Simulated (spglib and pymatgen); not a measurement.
```cif
data_F4Fe4O12Te4
_chemical_formula_sum 'Fe4 Te4 O12 F4'
_space_group_name_H-M_alt 'P21/c'
_space_group_IT_number 14
_space_group_name_Hall '-P 2ybc'
_cell_length_a 5.14891
_cell_length_b 5.18151
_cell_length_c 12.90956
_cell_angle_alpha 90.000
_cell_angle_beta 105.768
_cell_angle_gamma 90.000
loop_
_atom_site_label
_atom_site_type_symbol
_atom_site_symmetry_multiplicity
_atom_site_Wyckoff_symbol
_atom_site_fract_x
_atom_site_fract_y
_atom_site_fract_z
_atom_site_occupancy
Fe1 Fe 4 e 0.10557 0.75762 0.07067 1
Te1 Te 4 e 0.67637 0.19557 0.17000 1
O1 O 4 e 0.54904 0.39472 0.33724 1
O2 O 4 e 0.86797 0.06384 0.06903 1
O3 O 4 e 0.06654 0.58356 0.20193 1
F1 F 4 e 0.24081 0.43532 0.01475 1
```

Do the factor-group analysis of the Γ-point phonons.

Point group 2/m, 24 atoms in the primitive cell, 72 modes. Γ = 18Ag + 18Bg + 18Au + 18Bu. Acoustic: Au + 2Bu. IR active: 17Au + 16Bu. Raman active: 18Ag + 18Bg. Silent: none. (Labels as in phonopy's character tables, standard setting.)

The structure is the DFT-relaxed one (GGA, GGA+U or r2SCAN) of Materials Project entry mp-558502. Worked out with spglib and pymatgen to 0.01 Å.
